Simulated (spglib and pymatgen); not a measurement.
Space group P4/nmm, origin choice 1 (No. 129); a = b = 4.6967 Å, c = 10.4074 Å, α = β = γ = 90.00°

```csv
atom,site,symmetry,x,y,z
La,2c,4mm,0.0000,0.5000,0.2415
Sb,2b,-4m2,0.5000,0.5000,0.5000
Sb,2c,4mm,0.5000,0.0000,0.1268
Pd,2a,-4m2,0.0000,0.0000,0.0000
Pd,2c,4mm,0.5000,0.0000,0.3771
```

In the conventional cell, repeated periodically, the La atom at (0.0000, 0.5000, 0.2415) of the first cell is removed; no atom relaxes.

**Question.** Give the symmetry of the changed crystal and its independent sites.

**Answer.** Tetragonal, point group 4mm (order 8, from 16), Pearson symbol tP9. (No energy is implied.) Sites in one of the equivalent settings:

Space group P4mm (No. 99); a = 4.6967 Å, b = 4.6967 Å, c = 10.4074 Å, α = 90.00°, β = 90.00°, γ = 90.00°

| atom | site | symmetry | x | y | z |
|---|---|---|---|---|---|
| La | 1b | 4mm | 0.5000 | 0.5000 | 0.7585 |
| Sb | 2c | 2mm. | 0.0000 | 0.5000 | 0.5000 |
| Sb | 1a | 4mm | 0.0000 | 0.0000 | 0.8732 |
| Sb | 1b | 4mm | 0.5000 | 0.5000 | 0.1268 |
| Pd | 2c | 2mm. | 0.0000 | 0.5000 | 0.0000 |
| Pd | 1a | 4mm | 0.0000 | 0.0000 | 0.6229 |
| Pd | 1b | 4mm | 0.5000 | 0.5000 | 0.3771 |

Coordinates from mp-1079540 of the Materials Project (computed, not measured). (spglib and pymatgen; tolerance 0.01 Å.)
